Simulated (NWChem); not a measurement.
C2H7NTi; SMILES [CH3][Ti]([CH3])=[NH]

```xyz
11

Ti    -0.1277     0.2743     0.0000
N     -1.5748    -0.5145     0.0000
H     -2.3605    -1.1627     0.0000
C      0.9195    -0.3154     1.7148
H      1.1153    -1.3995     1.6374
H      1.8980     0.2008     1.7659
H      0.3748    -0.1465     2.6588
C      0.9195    -0.3154    -1.7148
H      1.1153    -1.3995    -1.6374
H      0.3748    -0.1465    -2.6588
H      1.8980     0.2008    -1.7659
```
Atoms are numbered in this order, from 1.

Computed with NWChem. Pople sets run with spherical d functions. All runs use the structure optimised with PBE0/def2-SVP. No frequency run checked for a minimum. Vzz is the largest principal value of the second derivative of the potential at the nucleus (NWChem prints the opposite sign); η is the asymmetry. Non-relativistic.

| level | Vzz Ti1 (a.u.) | η Ti1 | Vzz N2 (a.u.) | η N2 |
|---|---|---|---|---|
| CAM-B3LYP/def2-SVP | 1.341 | 0.29 | -0.245 | 0.70 |
| B3LYP/6-31G* | 1.322 | 0.34 | -0.228 | 0.74 |
| B3LYP/def2-SVP | 1.305 | 0.32 | -0.252 | 0.80 |
